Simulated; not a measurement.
Energy difference R1 → P1 + P2, each structure at its B3LYP-D3(BJ)/def2-TZVP stationary point, reached from a drawn start (curvature not checked).
R1, H3Ti (SMILES [TiH3]) (charge 0, multiplicity 2):
```xyz
4

Ti    -0.00093    -0.00068    -0.16121
H      1.71691    -0.00970     0.04466
H     -0.84946     1.49197     0.05186
H     -0.86652    -1.48159     0.06478
```
P1, H2Ti (SMILES [TiH2]) (charge 0, multiplicity 3, Z-matrix in Å and degrees):
```
Ti
H 1 1.7571
H 1 1.7571 2 121.99
```
P2: H atom, charge 0, multiplicity 2.

P less R. No zero-point or thermal terms; open shells are unrestricted; no spin–orbit coupling. The spin states of the d-block species are the ones drawn and need not be the lowest.

Frozen-core correlation throughout.

The values were computed with an electronic-structure code (Gaussian orbitals). No computed number here is a measurement.

One of these levels gives 70.53 kcal/mol for the reaction energy. Which one is it?
A. SVWN5/def2-TZVPP
B. MP2/def2-TZVPP
C. revPBE/def2-TZVPP

A, SVWN5/def2-TZVPP. The others give 61.57 (revPBE/def2-TZVPP), 56.11 (MP2/def2-TZVPP)

The program is a code for electronic structure.
